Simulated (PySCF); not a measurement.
# Exercise with solution: oscillator strength and radiative lifetime

Si(CCH)2(H)(OH) (C₄H₄OSi), SMILES [SiH](O)(C#C)C#C.

Geometry: TPSSh-D3(BJ)/def2-SVP. This is a generated structure with no PubChem entry under its InChIKey; it may be hypothetical. The values are those of a single conformer.

TDA-B3LYP/def2-SVPD in PySCF puts the first singlet state with f over 0.02 at 6.91 eV (vertical), with the transition dipole (0.000, 0.000, 0.865) in atomic units.

**Question.** Find the oscillator strength, the wavelength and the radiative lifetime that this transition would have in vacuum if emission retraced absorption.

**Answer.** 
|μ|² = 0.7482 au, so |μ| = 2.20 D. ΔE = 6.91/27.211 = 0.2539 hartree. f = (2/3) ΔE |μ|² = 0.127 (the program prints 0.127).
λ = 1239.84/6.91 = 179 nm; ν = 55733 cm⁻¹.
Einstein's coefficient A = 0.6670 ν² f s⁻¹ (ν in cm⁻¹) = 2.6e8 s⁻¹, so τ = 1/A = 3.8 ns. This state is S7; the lower singlets have f = 0.002, 0.002, 0.005, 0.003, 0.006, 0.001. The figure is the radiative limit of this one transition; relaxation, internal conversion, crossing to triplets and a medium change what is measured.
